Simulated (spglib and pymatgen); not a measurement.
Space group I4/mmm (No. 139); a = b = 4.041 Å, c = 9.958 Å, α = β = γ = 90.00°

| atom | site | symmetry | x | y | z |
|---|---|---|---|---|---|
| Y | 2a | 4/mmm | 0.0000 | 0.0000 | 0.0000 |
| Si | 4e | 4mm | 0.0000 | 0.0000 | 0.3776 |
| Rh | 4d | -4m2 | 0.0000 | 0.5000 | 0.2500 |

All Y atoms are moved by 0.15 Å along [111], the rest is kept.

### Question
Give the symmetry of the changed crystal and its independent sites.

### Answer
Monoclinic, point group m (order 2, from 16), Pearson symbol mS10. Geometry alone; nothing is said of energy. Sites in one of the equivalent settings:

Space group Cm (No. 8); a = b = 5.715 Å, c = 5.741 Å, α = γ = 90.00°, β = 119.85°

```
atom  site  symmetry       x       y       z
----  ----  --------  ------  ------  ------
Y       2a         m  0.0000  0.0000  0.0261
Si      2a         m  0.1224  0.5000  0.2447
Si      2a         m  0.3776  0.0000  0.7553
Rh      4b         1  0.5000  0.2500  0.5000
```

Structure: Materials Project mp-3441, relaxed with DFT. Analysis: spglib and pymatgen, 0.01 Å.
